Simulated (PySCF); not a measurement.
Gas-phase reaction: 3 AlCl2NH2 + 2 AlH → 4 AlH2Cl + 3 N + AlCl2

Method: PySCF energies (xtb for GFN2) plus ideal-gas RRHO corrections (1 bar). † marks an energy on the PBE0/def2-TZVP geometry and frequencies; other levels use their own. MP2 freezes the core. Open shells (unrestricted): N (multiplicity 4), AlCl2 (multiplicity 2); the rest are closed-shell singlets. GFN2 has no spin-polarisation term. B3LYP is the form with VWN-RPA correlation. AlCl2NH2, AlH2Cl: computed as isolated molecules; such fragments, hydroxides, amides, oligomers or adducts are transient or little studied in the gas. MP2 isn't extrapolated to the basis-set limit.

```csv
level,"ΔH°(298 K), kJ"
B3LYP/def2-TZVP†,1662
GFN2-xTB,2204
HF/def2-TZVP†,847
MP2/def2-TZVPP†,[?]
PBE0/def2-QZVP†,[?]
LDA/def2-TZVP†,[?]
```

Task: Complete the blanks.

Result: 
- MP2/def2-TZVPP†, ΔH°(298 K), kJ: 1677
- PBE0/def2-QZVP†, ΔH°(298 K), kJ: 1691
- LDA/def2-TZVP†, ΔH°(298 K), kJ: 2045
